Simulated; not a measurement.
composition Si15Sb, cell Si60Sb4, brought to this temperature after a much hotter stage [in the run: it was liquid; mean temperature 1868 K (target 1800 K); density 2.77 g/cm³; one k-point, which a denser mesh shifts by 0.2 GPa in pressure and 0.10 eV/Å in forces]. The solute's share, one atom in sixteen, is far above doping levels in devices. Bonds are counted up to Sb-Sb 4.38 Å, Sb-Si 3.46 Å, Si-Si 3.26 Å.

Question: What distribution of Si-Sb-Si angles does PBE run with an electronic-structure code give?

Answer: mean 97°, standard deviation 34°.
(angle (°), p (1/°)): (1.5, 0.0000); (4.5, 0.0000); (7.5, 0.0000); (10.5, 0.0000); (13.5, 0.0000); (16.5, 0.0000); (19.5, 0.0000); (22.5, 0.0000); (25.5, 0.0000); (28.5, 0.0000); (31.5, 0.0000); (34.5, 0.0000); (37.5, 0.0006); (40.5, 0.0041); (43.5, 0.0084); (46.5, 0.0099); (49.5, 0.0117); (52.5, 0.0096); (55.5, 0.0091); (58.5, 0.0080); (61.5, 0.0073); (64.5, 0.0074); (67.5, 0.0076); (70.5, 0.0082); (73.5, 0.0089); (76.5, 0.0086); (79.5, 0.0109); (82.5, 0.0103); (85.5, 0.0109); (88.5, 0.0104); (91.5, 0.0101); (94.5, 0.0107); (97.5, 0.0102); (100.5, 0.0097); (103.5, 0.0094); (106.5, 0.0087); (109.5, 0.0092); (112.5, 0.0071); (115.5, 0.0075); (118.5, 0.0077); (121.5, 0.0086); (124.5, 0.0084); (127.5, 0.0070); (130.5, 0.0078); (133.5, 0.0068); (136.5, 0.0076); (139.5, 0.0057); (142.5, 0.0059); (145.5, 0.0054); (148.5, 0.0048); (151.5, 0.0038); (154.5, 0.0037); (157.5, 0.0041); (160.5, 0.0031); (163.5, 0.0025); (166.5, 0.0022); (169.5, 0.0013); (172.5, 0.0015); (175.5, 0.0008); (178.5, 0.0003)
